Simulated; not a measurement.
## One base run on a (100) slab of Mg3Al (parent structure as set up here; 8 atoms in the cell) and variants with one or two settings moved

```
AlMg3
1.0
    4.21818     0.00000     0.00000
    0.00000     4.21818     0.00000
    0.00000     0.00000    16.44590
Mg Al
6 2
Direct
  0.50000   0.50000   0.43467
  0.50000   0.00000   0.30403
  0.00000   0.50000   0.30403
  0.50000   0.50000   0.69597
  0.50000   0.00000   0.56533
  0.00000   0.50000   0.56533
  0.00000   0.00000   0.43467
  0.00000   0.00000   0.69597
```

Base run A: the program with PBE, self-consistent single point.

Its settings: basis.ecutwfc = 30.9 Ry; kpoints.mp_grid.grid = 5 5 1; hamiltonian.xc = pbe; hamiltonian.pseudopotentials = {kind: paw} (the program's default PAW files); scf.occupations.method = gaussian; scf.occupations.width = 0.0073 Ry; efield.axis = 3; efield.dipole_correction = true.

The starting cell was generated: these elements placed on a structure prototype, without a prior relaxation; it need not be a known phase or ordering of this composition. The slab is cut from that crystal, and its faces are unrelaxed. Its lattice was rescaled in the plane by a random factor within 2.5 % of one.

ΔF is the free energy per atom less that of run A. A dash stands where there is no value to compare (another energy zero or no entropy term, no result, no spin, no clean gap, or a mesh too coarse for one). Total energies depend on the potentials, the functional and any Hubbard or dispersion term, so they are compared only between runs that share all of them.

Runs:
- B: vacuum of 18 angstrom (first run: 10 Å)
- C: scf.convergence.dr2_threshold: default (1e-07 eV) → 0.001 eV
- D: scf.occupations.width: 0.0073 Ry → 0.0001 Ry
- E: hamiltonian.xc: pbe → pbesol [PBEsol]
- F: efield.axis: 3 → default; efield.dipole_correction: true → default
- G: kpoints.mp_grid.grid: 5 5 1 → 2 2 1
- H: scf.mixing.algorithm: default (the program chose MSR1) → broyden; scf.mixing.beta: default → 0.02
- I: scf.self_checks: default → high
- J: scf.mixing.algorithm: default (the program chose MSR1) → msr1; scf.mixing.ndim: default → 1

```
run  ΔF (meV/atom)  largest force (eV/Å)  k-points
---  -------------  --------------------  --------
A             0.00                 0.651         6
B             0.24                 0.650         6
C             0.00                 0.651         6
D              2.6                 0.699         6
E                –                 0.608         6
F            -0.05                 0.650         6
G             48.5                 1.027         3
H             0.00                 0.651         6
I             0.00                 0.651         6
J             0.00                 0.651         6
```

Run E against A: The largest force goes from 0.651 to 0.608 eV/Å.

Run G against A: The free energy rises by 48.5 meV/atom and the largest force goes from 0.651 to 1.027 eV/Å.

Keys are those of the program.
